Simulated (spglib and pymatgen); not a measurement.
Space group C2/c (No. 15); a = 11.8524 Å, b = 8.3730 Å, c = 10.0235 Å, α = γ = 90.00°, β = 118.42°

| atom | site | symmetry | x | y | z |
|---|---|---|---|---|---|
| Mg | 4e | 2 | 0.0000 | 0.0473 | 0.7500 |
| Ni | 4c | -1 | 0.2500 | 0.2500 | 0.0000 |
| P | 8f | 1 | 0.3038 | 0.0103 | 0.3026 |
| P | 8f | 1 | 0.0090 | 0.2598 | 0.4791 |
| O | 8f | 1 | 0.0762 | 0.3929 | 0.1514 |
| O | 8f | 1 | 0.1435 | 0.6480 | 0.0691 |
| O | 8f | 1 | 0.2684 | 0.0764 | 0.1509 |
| O | 8f | 1 | 0.2979 | 0.4216 | 0.1752 |
| O | 8f | 1 | 0.4502 | 0.2646 | 0.0835 |
| O | 8f | 1 | 0.0315 | 0.1198 | 0.4053 |

Q: How many optical modes are there at Γ, of which symmetry, and which show in IR and Raman spectra?

A: Point group 2/m, 36 atoms in the primitive cell, 108 modes. Γ = 25Ag + 26Bg + 28Au + 29Bu. Acoustic: Au + 2Bu. IR active: 27Au + 27Bu. Raman active: 25Ag + 26Bg. Silent: none. (Labels as in phonopy's character tables, standard setting.)

Structure: Materials Project mp-1045786, relaxed with DFT. (spglib and pymatgen; tolerance 0.01 Å.)
